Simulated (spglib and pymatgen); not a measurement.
Space group P-62m (No. 189); a = b = 8.162 Å, c = 4.125 Å, α = β = 90.00°, γ = 120.00°

```tsv
atom	site	symmetry	x	y	z
Er	3g	m2m	0.6066	0.6066	0.5000
Er	3f	m2m	0.2396	0.2396	0.0000
Mn	1b	-62m	0.0000	0.0000	0.5000
Te	2c	-6..	0.3333	0.6667	0.0000
```

All Er atoms are moved by 0.15 Å along [110], the rest is kept.

Task: What space group results, and how do the sites split?

Result: Orthorhombic, point group mm2 (order 4, from 12), Pearson symbol oS18. Sites in one of the equivalent settings:

Space group Amm2 (No. 38); a = 4.125 Å, b = 14.136 Å, c = 8.162 Å, α = 90.00°, β = 90.00°, γ = 90.00°

```tsv
atom	site	symmetry	x	y	z
Er	4e	m..	0.5000	0.1967	0.2151
Er	2b	mm2	0.5000	0.5000	0.1250
Er	4d	m..	0.0000	0.3802	0.3986
Er	2a	mm2	0.0000	0.0000	0.2579
Mn	2b	mm2	0.5000	0.5000	0.5000
Te	4d	m..	0.0000	0.3333	0.0000
```

Coordinates from mp-1078859 of the Materials Project (computed, not measured). (spglib and pymatgen; tolerance 0.01 Å.)
